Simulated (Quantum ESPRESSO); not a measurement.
# How field gradients follow strain in K2LiYBr6 (Fm-3m)

```yaml
crystal:
  lattice:
    - [0.00000, 5.51358, 5.51358]
    - [5.51358, 0.00000, 5.51358]
    - [5.51358, 5.51358, 0.00000]
  atoms:
    - { symbol: K, position: [0.75000, 0.75000, 0.75000] }
    - { symbol: K, position: [0.25000, 0.25000, 0.25000] }
    - { symbol: Li, position: [0.50000, 0.50000, 0.50000] }
    - { symbol: Y, position: [0.00000, 0.00000, 0.00000] }
    - { symbol: Br, position: [0.74768, 0.25232, 0.25232] }
    - { symbol: Br, position: [0.25232, 0.74768, 0.74768] }
    - { symbol: Br, position: [0.25232, 0.74768, 0.25232] }
    - { symbol: Br, position: [0.74768, 0.25232, 0.74768] }
    - { symbol: Br, position: [0.25232, 0.25232, 0.74768] }
    - { symbol: Br, position: [0.74768, 0.74768, 0.25232] }
```
The cell was made here from a computed Materials Project entry: atoms relaxed in the unchanged cell (PBE without dispersion, pw.x of a modified build of Quantum ESPRESSO, symmetry kept). The parent is K2LiYBr6 in Fm-3m; whether this form has been observed was not checked. Stability against distortions was not tested. The run has no spin polarisation.

The last row's change in full: strained by +2 % along the cube axis and by -1 % across it, atoms relaxed (PBE, pw.x of Quantum ESPRESSO); the other rows go along the same path.

Method: field gradients by a PBE PAW density (pw.x of Quantum ESPRESSO, JTH datasets) with the all-electron reconstruction of Petrilli and co-workers, 20 Ha, k-mesh 4×4×4 through Γ. Values are those of the named site's first atom. Cores are frozen. Against all-electron runs on small test molecules, this scheme's |Vzz| missed by +10 % on K, +6 % on Li, −5 % on Br. Y had no test against all-electron runs.

| axial strain (%) | Vzz Li (a.u.) | Vzz Y (a.u.) | Vzz Br1 (a.u.) | Vzz Br2 (a.u.) |
|---|---|---|---|---|
| -2 | -0.005 | -0.050 | 1.015 | 1.064 |
| 0 | 0.000 | 0.000 | 1.039 | 1.039 |
| +2 | 0.004 | 0.050 | 1.049 | 0.995 |

As single numbers, gradients under 0.02 a.u. lie near what cutoff and mesh leave (some 0.003 a.u. in our sweeps); these rows share cutoff and mesh counts, so their differences are steadier.
